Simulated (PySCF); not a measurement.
Se(Me)(NH2) (CH5NSe), SMILES N[Se]C. Atoms are numbered in the order given.

```xyz
8

Se     0.4477     0.0522     0.0000
C     -0.7176    -1.5397     0.0000
H     -1.3495    -1.5661    -0.9091
H     -1.3495    -1.5661     0.9091
H     -0.0516    -2.4262     0.0000
N     -0.7739     1.4556     0.0000
H     -1.3738     1.4160     0.8342
H     -1.3738     1.4160    -0.8342
```

The structure is a stationary point at PBE-D3(BJ)/def2-SVP. Other conformers were not sampled.

Calculation: PySCF with HF/def2-TZVPD.

Mulliken values depend strongly on the basis, most of all with diffuse functions as here. ESP charges are fitted to the potential on shells at 1.4 to 2.0 van der Waals radii. Atomic charges (e):

```csv
atom,Mulliken,ESP fit
Se1,0.01,0.08
C2,-0.33,-0.77
H3,0.13,0.24
H4,0.13,0.24
H5,0.13,0.26
N6,-0.56,-0.78
H7,0.24,0.36
H8,0.24,0.36
```
